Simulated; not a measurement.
Input and output of a self-consistent single point for MnPt3 (Pm-3m, 4 atoms in the cell) (unnamed code).

Computed with PBEsol, default PAW files made with PBE (plane waves; the unnamed code).

```
CELL_PARAMETERS angstrom
      3.95750     0.00000     0.00000
      0.00000     3.95750     0.00000
      0.00000     0.00000     3.95750
ATOMIC_POSITIONS crystal
  Mn 0.00000 0.00000 0.00000
  Pt 0.00000 0.50000 0.50000
  Pt 0.50000 0.00000 0.50000
  Pt 0.50000 0.50000 0.00000
```
Moments meant for the start (each program seeds them in its own way; μB, in the order of the atoms Mn Pt Pt Pt): 4.0 0.0 0.0 0.0.

Reference input (self-consistent single point, DFT, LDA (PW92), plane waves, default PAW files made with PBE): kpoints.mp_grid.grid = 9 9 9; hamiltonian.xc = lda; hamiltonian.pseudopotentials = {kind: paw} (the program's default PAW files); magnetization.spin_polarized = true; scf.occupations.method = fermi_dirac; scf.occupations.width = 0.1 eV. This run's input differs from it in these lines:

Input for the unnamed code:
```diff
@@ -14,3 +14,3 @@
 hamiltonian:
-  xc: lda
+  xc: pbesol
   pseudopotentials:
```

The program printed (abridged):

```
SCF iter   1: F=—  HF=-41024.554901 eV  |F-HF|=—  |Δ(HF+E_count)|=         —  Δρ=1.04e-1 (↑8.40e-2 ↓1.04e-1)  dr2=3.24e1  dr2_m=9.19e-2  M=4.065 μB ∫|m|=4.126 μB  β_m=0.30  ethr=3.10e-3  ⟨swp⟩=5.5  Hψ=9669  notcnv=0  defer=19
Mixer restart at iter 1: flushing history
all-band conjugate gradients solve this SCF's bands
preconditioner: auto → Kerker (q_TF=auto, 2.778 Å⁻¹)
   [... lines left out ...]
SCF iter  10: F=—  HF=-41021.339117 eV  |F-HF|=—  |Δ(HF+E_count)|=   1.17e-7  Δρ=7.57e-6 (↑7.57e-6 ↓3.01e-6)  dr2=5.33e-8  dr2_m=8.96e-9  M=4.273 μB ∫|m|=4.476 μB  β_m=0.97  ethr=2.14e-9  ⟨swp⟩=1.9  Hψ=3704  notcnv=0  defer=86
SCF iter  11: F=-41021.339117 eV  HF=-41021.339117 eV  |F-HF|=7.79e-10  |Δ(HF+E_count)|=   7.53e-9  Δρ=9.57e-7 (↑5.45e-7 ↓9.57e-7)  dr2=1.18e-9  dr2_m=5.15e-11  M=4.273 μB ∫|m|=4.476 μB  ethr=7.72e-11  ⟨swp⟩=6.4  Hψ=10950  notcnv=0
SCF 1 converged in 11 iterations: F = -41021.339117 eV  dr2 = 1.18e-9
Magnetization: 4.2727 μB (36.6364 up, 32.3636 down)
Absolute magnetization: 4.4781 μB (∫|ρ↑−ρ↓|, with the PAW one-centre terms)
Spin contamination: 0.2594 ħ² per cell (⟨S²⟩ above its minimum at these occupations)
Per-site moments (μB) at R_I (Å): [(3.823394936276354, 1.1543297232001268), (0.14138294605620083, 1.1543297232001268), (0.14138294605620183, 1.1543297232001268), (0.14138294605620014, 1.1543297232001268)]
Free energy (F): -41021.339117 eV
Internal energy: -41021.227019 eV  (E = F + TS)
E sigma→0 (E₀):  -41021.283068 eV
Entropy (-TS):   -0.112098 eV (-28.025 meV/atom)
Fermi energy:    20.062555 eV
--- Forces (eV/Å), atoms counted from 1 ---
  atom   1  Mn    -0.00000000     0.00000000     0.00000000
   [... zero for the other atoms too ...]
--- Stress (GPa, compression-positive) ---
      -13.449329       0.000000       0.000000
        0.000000     -13.449329       0.000000
        0.000000       0.000000     -13.449329
  P = ⅓ Tr σ = -13.4493 GPa (-134.493 kbar)
  The stress holds the Pulay correction. Without it, at fixed plane waves, as pw.x and ABINIT print it: P = -13.5085 GPa
```

The run converged in 11 iterations. Against the reference run the pressure goes from -18.95 to -13.45 GPa and the size of the net moment moves little (1.05 to 1.07 μB/atom).

The starting cell comes from a database of computed structures (which also holds hypothetical and non-ambient phases and stackings), without a prior relaxation at this level. Its lattice was rescaled by a random factor within 2.5 % of one. With one magnetic atom in the cell only a parallel order is possible. With a pressure of about -13 GPa the cell is away from its equilibrium volume at this level. The unnamed code's pressure includes its estimate of the finite-basis (Pulay) stress.
